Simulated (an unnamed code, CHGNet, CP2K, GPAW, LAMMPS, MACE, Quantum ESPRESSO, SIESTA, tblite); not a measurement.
# Running amorphous 67HfO2-33GeO2 (mol %) (72 atoms) with GPAW, part 2 of 2

Wanted: GPAW inputs and outputs for amorphous 67HfO2-33GeO2 (mol %) (72 atoms), checked against a plane-wave reference.

Program: GPAW 26.7.0; the method stands at each step. Banners, paths, timers and routine set-up lines are dropped from the logs unmarked, and long logs keep their key lines alone; longer cuts are marked.

So far. Step 3 (PBE, grid h 0.2 Å): Against the first run (38 %), the force difference from the reference is 18 % (14 SCF steps against 10). Step 4 (PBE, LCAO dzp, h 0.18 Å, other mixer settings): Against the first run (38 %), the force difference from the reference is 39 % (16 SCF steps against 10): another solver or mixer reaches the same state.

**5. PBE, LCAO dzp, h 0.22 Å**

Method: Kohn-Sham DFT, PBE, PAW, atomic orbitals (dzp).

Input file run.py:

```python
import numpy as np
from ase.io import read
from gpaw import GPAW, FermiDirac

atoms = read("structure.xyz")
atoms.calc = GPAW(
    mode="lcao",
    basis="dzp",
    h=0.22,
    xc="PBE",
    kpts={"size": (1, 1, 1), "gamma": True},
    occupations=FermiDirac(0.05),
    maxiter=200,
    symmetry={"point_group": False},
    txt="gpaw.txt",
)
energy = atoms.get_potential_energy(force_consistent=True)
forces = atoms.get_forces()
print(f"energy {energy:.6f} eV")
print("forces (eV/A)")
for i, (a, f) in enumerate(zip(atoms, forces)):
    print(f"{i:4d} {a.symbol:2s} {f[0]:10.5f} {f[1]:10.5f} {f[2]:10.5f}")
print(f"Fermi level {atoms.calc.get_fermi_level():.4f} eV")
for k in range(len(atoms.calc.get_ibz_k_points())):
    for s in range(atoms.calc.get_number_of_spins()):
        e = atoms.calc.get_eigenvalues(kpt=k, spin=s)
        n = np.searchsorted(e, atoms.calc.get_fermi_level())
        print(f"k {k} spin {s} levels about the Fermi level:", np.round(e[max(n - 6, 0):n], 4).tolist(), "|", np.round(e[n:n + 6], 4).tolist())
```

Input file structure.xyz:

```xyz
72
Lattice="9.97254 0.00000 0.00000 0.00000 9.97254 0.00000 0.00000 0.00000 9.97254" Properties=species:S:1:pos:R:3 pbc="T T T"
[... 72 atom lines left out: the same atoms as in the first run ...]
```

The run is started by

```sh
> OMP_NUM_THREADS=1 python run.py > output.txt
```

The log of the run:

```text
energy -543.071067 eV
forces (eV/A)
   0 Hf   -0.42547    0.12294    0.62063
   1 Hf    0.38814    0.47626   -0.01608
   2 Hf    0.84993    1.09908   -0.75409
   3 Hf    2.12434   -0.54627    1.30763
   4 Hf    0.08136    0.56131   -1.40747
   5 Hf   -2.09049    0.34106    0.46588
   6 Hf    0.05767    2.12750    0.60472
   7 Hf    0.78192   -0.79643   -0.50981
   8 Hf    1.13827    0.95817   -2.69552
   9 Hf   -0.62551   -0.03402    0.78843
  10 Hf   -0.24624    0.25198    1.31476
  11 Hf   -1.12125   -0.51064    0.33706
  12 Hf   -2.77596   -0.19515   -0.54205
  13 Hf   -0.36583   -0.48343    0.19792
  14 Hf    0.70723    0.56503   -0.36590
  15 Hf    1.20990   -0.03418    0.27644
  16 Ge   -0.88342    0.17362    1.40016
  17 Ge   -0.10676   -1.41706   -0.80938
  18 Ge    0.61160   -0.05537    0.73330
  19 Ge   -0.14593   -0.81699   -0.00827
  20 Ge    0.03261   -0.71226    1.08142
  21 Ge   -0.20762    1.69745   -0.33995
  22 Ge   -0.10251   -1.09525   -0.14660
  23 Ge   -1.33202   -0.55989    0.61816
[...]
64 O     0.19440    0.34585   -0.64357
  65 O    -0.27719   -0.42156    0.27622
  66 O     0.79530   -1.42365   -2.43076
  67 O     2.17338   -0.13385   -2.05790
  68 O     0.00725    1.34631    0.10975
  69 O     1.74426    1.11023    0.31623
  70 O     0.64912    0.34727   -1.13062
  71 O    -1.45648   -0.40186    0.32245
Fermi level 5.7442 eV
k 0 spin 0 levels about the Fermi level: [4.2036, 4.2273, 4.302, 4.4604, 4.7404, 4.7496] | [6.7084, 7.457, 7.8387, 8.0026, 8.1092, 8.1454]
```

gpaw.txt:

```text
Input parameters:
  mode=LCAO(),
  basis={'default': 'dzp'},
  h=0.22,
  kpts=MonkhorstPack(size=(1, 1, 1), gamma=True),
  maxiter=200,
  occupations=Occupations(name='fermi-dirac', width=0.05, fixmagmom=False),
  symmetry=Symmetry(point_group=False),
  xc=XC(name='PBE')
Unit cell  # Å
| periodic |        x |        y |        z |  lengths |    angles |
[... lines left out ...]
  Fermi-Dirac:
[... lines left out ...]
convergence criteria:
- Maximum [total energy] change in last 3 cyles: 0.0005 eV / valence electron
[... lines left out ...]
Converged in 10 steps
[... lines left out ...]
  Free energy:    -543.071067
  Extrapolated:   -543.071067
dipole moment: (-2.462827, -26.307474, -181.761987)  # |e|*Ang
Fermi level: 5.744
Eigenvalues  # (at kpt = [0.000, 0.000, 0.000])
| band index |      eig [eV] | occ [0-2] |
|------------|---------------|-----------|
|          0 |       -57.492 |     2.000 |
|        ... |               |           |
|        248 |         4.067 |     2.000 |
|        249 |         4.178 |     2.000 |
[...]
|        263 |         8.387 |     0.000 |
|        ... |               |           |
|        311 |        10.801 |     0.000 |
Gap: 1.959 eV
Transition (v -> c):
  (s=0, k=0, n=255, [0.00, 0.00, 0.00]) -> (s=0, k=0, n=256, [0.00, 0.00, 0.00])
No difference between direct/indirect transitions
```

Hardware: 1 thread of Arm Neoverse V1, shared host.

Numbers from this run, and their distance from the reference:

- r.m.s. force component: 0.9448 eV/Å
- r.m.s. difference of force components: 335.9 meV/Å
- longest difference of force vectors: 1620 meV/Å
- force difference over r.m.s. force: 44.96 %
- slope of forces against the reference's: 1.199
- correlation of force components: 0.9478
- gap (highest filled to lowest empty level): 1.959 eV
- gap difference: -0.0962 eV
- energy less the same-level run's: 207.6 meV/atom
- r.m.s. force difference from the same-level run: 131.6 meV/Å

This is a coarse setting, run to see what it loses.

Against the first run (38 %), the force difference from the reference is 45 %: the grid matters here.

The forces add up to 1.9 eV/Å instead of zero, usually a sign of too coarse a grid.

**6. PBE, LCAO szp(dzp), h 0.18 Å**

Method: Kohn-Sham DFT, PBE, PAW, atomic orbitals (szp(dzp)).

run.py, as its differences from that of step 5:

```diff
@@ -7,4 +7,4 @@
     mode="lcao",
-    basis="dzp",
-    h=0.22,
+    basis="szp(dzp)",
+    h=0.18,
     xc="PBE",
```

structure.xyz is that of step 5.

The log of the run:

```text
energy -539.995050 eV
forces (eV/A)
   0 Hf   -0.59388   -0.01101    0.59564
   1 Hf    0.51081    0.55378   -0.10088
   2 Hf    1.07590    1.12022   -0.90026
   3 Hf    2.21657   -0.60503    1.31783
   4 Hf   -0.10501    0.57361   -1.37941
   5 Hf   -1.89449    0.27022    0.47886
   6 Hf   -0.11107    2.28207    0.64035
   7 Hf    0.86247   -1.01970   -0.29325
   8 Hf    1.22901    1.00261   -2.88051
   9 Hf   -0.69905   -0.15012    0.99360
  10 Hf   -0.35330    0.20942    1.13041
  11 Hf   -1.20007   -0.50819    0.25726
  12 Hf   -2.90752   -0.38357   -0.57676
  13 Hf   -0.50826   -0.54755    0.11684
  14 Hf    0.80543    0.38670   -0.41934
  15 Hf    1.30352    0.10335    0.23944
  16 Ge   -0.96543    0.12921    1.13620
  17 Ge   -0.08352   -1.37940   -0.72714
  18 Ge    0.65183   -0.13837    0.56443
  19 Ge   -0.20186   -0.73262   -0.06717
  20 Ge    0.09224   -0.69153    1.15220
  21 Ge   -0.18427    1.80938   -0.27817
  22 Ge   -0.05965   -1.01537   -0.03287
  23 Ge   -1.30972   -0.69991    0.56229
[...]
64 O    -0.02735    0.28950   -0.34871
  65 O    -0.05249   -0.46463    0.02449
  66 O     0.62293   -1.60693   -2.58699
  67 O     2.08356   -0.16607   -2.18820
  68 O    -0.20541    1.62351    0.13614
  69 O     1.71718    1.06175    0.61974
  70 O     0.69194    0.46946   -0.89808
  71 O    -1.42137   -0.37172    0.19123
Fermi level 5.9657 eV
k 0 spin 0 levels about the Fermi level: [4.4407, 4.4859, 4.6104, 4.722, 4.9783, 4.9916] | [6.9108, 7.6382, 7.9501, 8.0942, 8.2032, 8.2652]
```

gpaw.txt:

```text
Input parameters:
  mode=LCAO(),
  basis={'default': 'szp(dzp)'},
  h=0.18,
  kpts=MonkhorstPack(size=(1, 1, 1), gamma=True),
  maxiter=200,
  occupations=Occupations(name='fermi-dirac', width=0.05, fixmagmom=False),
  symmetry=Symmetry(point_group=False),
  xc=XC(name='PBE')
Unit cell  # Å
| periodic |        x |        y |        z |  lengths |    angles |
[... lines left out ...]
  Fermi-Dirac:
[... lines left out ...]
convergence criteria:
- Maximum [total energy] change in last 3 cyles: 0.0005 eV / valence electron
[... lines left out ...]
Converged in 11 steps
[... lines left out ...]
  Free energy:    -539.995050
  Extrapolated:   -539.995050
dipole moment: (-1.122580, -25.960402, -181.288552)  # |e|*Ang
Fermi level: 5.966
Eigenvalues  # (at kpt = [0.000, 0.000, 0.000])
| band index |      eig [eV] | occ [0-2] |
|------------|---------------|-----------|
|          0 |       -57.571 |     2.000 |
|        ... |               |           |
|        248 |         4.334 |     2.000 |
|        249 |         4.433 |     2.000 |
[...]
|        263 |         8.457 |     0.000 |
|        ... |               |           |
|        311 |        11.063 |     0.000 |
Gap: 1.919 eV
Transition (v -> c):
  (s=0, k=0, n=255, [0.00, 0.00, 0.00]) -> (s=0, k=0, n=256, [0.00, 0.00, 0.00])
No difference between direct/indirect transitions
```

Hardware: 1 thread.

Compared with the plane-wave run:

```
r.m.s. force component                           : 0.9698 eV/Å
r.m.s. difference of force components            : 350.6 meV/Å
longest difference of force vectors              : 1534 meV/Å
force difference over r.m.s. force               : 46.93 %
slope of forces against the reference's          : 1.233
correlation of force components                  : 0.9494
gap (highest filled to lowest empty level) : 1.919 eV
gap difference                                   : -0.1358 eV
```

This is a coarse setting, run to see what it loses.

Against the first run (38 %), the force difference from the reference is 47 %, with 760 basis functions against 1192: the smaller basis costs accuracy.

**7. Side by side**

Differences are against the plane-wave reference, forces as r.m.s. over components; share is that over the reference's r.m.s. force, slope the least-squares factor from reference forces to these. Total energies of different programs have different zeros and aren't compared.

```tsv
run	Δ force, r.m.s. (meV/Å)	share (%)	slope	Δ gap (eV)	cores
reference	-	-	-	-	4
GPAW PBE, LCAO dzp, h 0.18 Å	287	38.5	1.188	-0.0975	1
GPAW PBE, grid h 0.2 Å	135	18.1	1.066	0.0049	2
GPAW PBE, LCAO dzp, h 0.18 Å, other mixer settings	288	38.6	1.189	-0.0976	1
GPAW PBE, LCAO dzp, h 0.22 Å (coarse)	336	45.0	1.199	-0.0962	1
GPAW PBE, LCAO szp(dzp), h 0.18 Å (coarse)	351	46.9	1.233	-0.136	1
```

Rows marked coarse were listed beforehand as settings not expected to be converged; some can still land near the reference.

Within one program, basis, potentials and functional, energies share a zero. Each run against its twin at the usual cutoff or grid and solver:

```tsv
run	twin	Δ energy (meV/atom)	Δ force, r.m.s. (meV/Å)
GPAW PBE, LCAO dzp, h 0.18 Å, other mixer settings	LCAO dzp, h 0.18 Å	0	2.10
GPAW PBE, LCAO dzp, h 0.22 Å	LCAO dzp, h 0.18 Å	208	132
```

**8. Outcome**

```yaml
nearest_in_forces: GPAW PBE, grid h 0.2 Å, 18 %
```

**Reading.** PBE on plane waves or a grid with other potentials, cutoffs or grids, coarse settings apart, differs from the reference by 18 % (GPAW PBE, grid h 0.2 Å) of the r.m.s. force; potentials, valence shells or grid differ, and the table alone doesn't part them. The PBE runs in local orbitals, coarse settings apart, differ by 38 % (GPAW PBE, LCAO dzp, h 0.18 Å) to 39 % (GPAW PBE, LCAO dzp, h 0.18 Å, other mixer settings); basis, grid and potentials can all enter. Runs with settings chosen to be coarse differ by 45 % (GPAW PBE, LCAO dzp, h 0.22 Å) to 47 % (GPAW PBE, LCAO szp(dzp), h 0.18 Å), their programs' other errors included. GPAW PBE, LCAO dzp, h 0.18 Å, other mixer settings stiffens the forces by a factor of 1.19 while following their directions (correlation 0.962); the slopes of the 5 GPAW runs lie between 1.07 and 1.23. At the same functional, gaps differ from the reference's 2.06 eV by between -0.14 and +0.00 eV. The potentials hold different valence shells: 592 electrons in the reference, 512 in GPAW; this bears on differences. GPAW's setups keep the filled d shell of Ge in the core. The quench rate of 20 K/ps is many orders above laboratory rates, so the cell is likely richer in defects and strain than a real sample. The network of bonds at the start is that of the classical potential that made the cell, and needn't be the one that DFT or experiment would give. The reference's stress is far from hydrostatic: its diagonal is -9.1, -5.2, -3.1 GPa, compression counted positive. The reference's pressure of -5.8 GPa belongs to a cell and atoms that aren't relaxed at this level. The electronic-structure runs sample only Γ, in a cell whose shortest periodic width is 10 Å. Spin–orbit coupling is left out, which matters for the levels of the heavy elements.

[Also dropped from logs without a mark: logging warnings of Python, and SIESTA's first energy breakdown and zero terms.]

[Logs are printed without paths, hosts, clocks, repeated set-up lines and the standing remarks that a program may print on its own settings, such as how far it seeks lower states.]

[Hosts, paths, dates, database ids (printed as entryN), source tags and the programs' standing remarks are cut or masked in the printed files.]

[This study's Quantum ESPRESSO runs used version 7.5.]
